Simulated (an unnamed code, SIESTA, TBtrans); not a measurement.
# Tunnelling through MgO(001) between Au(100) leads: a fit and a prediction

The table gives the conductance of members of one series, with one more withheld. Fit G = G_c exp(−β n) to the rows shown, and predict the conductance at n = 7.

**Method.** SIESTA 5.4.2 with TranSIESTA and TBtrans: numerical atomic orbitals, PseudoDojo norm-conserving files converted to PSML, energy shift 0.01 Ry unless named, half-infinite leads by self-energies, 300 K. The conductance is the thermal mean of T(E) in units of G0 = 2e²/h for one cell. Level: PBE, DZP, Hamiltonian from a periodic run; members relaxed at DZP to 0.1 eV/Å with the electrode layers held. T(E) is on a 18x18 transverse mesh. The cell's area is 8.69 Å².

What came out:

| n (layers) | G (G0) | ln G | RA (Ω µm²) |
| --- | --- | --- | --- |
| 2 | 0.05022 | −2.991 | 0.0223 |
| 3 | 0.007665 | −4.871 | 0.146 |
| 4 | 0.001299 | −6.646 | 0.864 |
| 5 | 2.553e−4 | −8.273 | 4.40 |
| 6 | 5.413e−5 | −9.824 | 20.7 |

What this shows: Least squares on ln G over 5 rows: Σn = 20, Σn² = 90, Σ ln G = −32.606, Σ n ln G = −147.491. The slope is (5 × −147.491 − 20 × −32.606) / (5 × 90 − 20²) = −1.707, so β = 1.707 per layer, and ln G_c = 0.306. The span of the barrier's atoms grows by 2.13 Å per layer, so β is 0.80 per Å and the amplitude decays with κ = β/2 = 0.40 Å⁻¹. The rows lie within a factor of 1.13 of the line. At n = 7 the fit gives exp(0.306 − 1.707 × 7) = 8.79e−6 G0. The run that was withheld gave 1.16e−5 G0, so the prediction is 24 % low, more than the scatter of the other rows. With the withheld row in place the slopes between neighbours are 1.88, 1.78, 1.63, 1.55, 1.54 per layer; the runs don't show why they differ.

**Limits.** Semilocal functionals give too small a gap, so real barriers decay faster as a rule. One termination; the basis was not enlarged beyond DZP; the film is strained to the lead's lattice; no defects, disorder or spin-orbit coupling. This form is given only to series whose shown rows lie within a factor of 1.65 of a line, with slopes between neighbours within a factor of 1.6 and one mesh throughout; the size of the miss is not tested, but a member that had flattened out under 2e-5 G0 would have been cut before. Of the 1065 sessions of this class, the number left out whole is 284, for an early edition of the runs, faulty files, no convergence, a gapped lead or one at a band edge, G over 15 % from T(E_F), a Fermi level near vacuum, forces over 9 eV/Å or a relaxation far from its end, over 0.1 electron out of balance, couplings past the next layer or a poor join to the electrodes, a rerun that disagreed, or no guest. 242 sessions, partly the same, have records that are kept apart from joined tables.

Wall times in the study that this comes from, which may hold more runs than are used here (PBE, basis DZP), all on 4 MPI ranks of Arm Neoverse V1, shared host:

| program | run | atoms | k-mesh | transverse mesh | runs | wall time |
| --- | --- | --- | --- | --- | --- | --- |
| SIESTA | relaxation | 16 to 27 | 4×4×1 | – | 6 | 70 s to 5 min each |
| SIESTA | SCF | 4 to 27 | 10×10×2 | 18×18 | 12 | 11 s to 4.7 min each |
| TBtrans | transmission | 16 to 27 | 10×10×2 | 18×18 | 6 | 2 to 2.3 min each |

Each time is that of one step. Some steps read the files of earlier runs, which need not all be listed here.
